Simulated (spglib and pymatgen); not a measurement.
K2LiDyCl6: cubic, a = 10.3791 Å, b = 10.3791 Å, c = 10.3791 Å, α = 90.00°, β = 90.00°, γ = 90.00°.

**Question.** Compute d for (321) and (3 0 -1) and their interplanar angle.

**Answer.** d(321) = 2.774 Å, d(3 0 -1) = 3.282 Å, angle between normals 47.5°; both lie in the zone [-1 3 -3].

**Question.** Compute d for (223) and (1 3 -1) and their interplanar angle.

**Answer.** d(223) = 2.517 Å, d(1 3 -1) = 3.129 Å, angle between normals 68.6°; both lie in the zone [-11 5 4].

**Question.** Compute d for (131) and (-2 2 3) and their interplanar angle.

**Answer.** d(131) = 3.129 Å, d(-2 2 3) = 2.517 Å, angle between normals 59.2°; both lie in the zone [7 -5 8].

Coordinates from mp-1111259 of the Materials Project (computed, not measured). By spglib and pymatgen, symprec 0.01 Å.
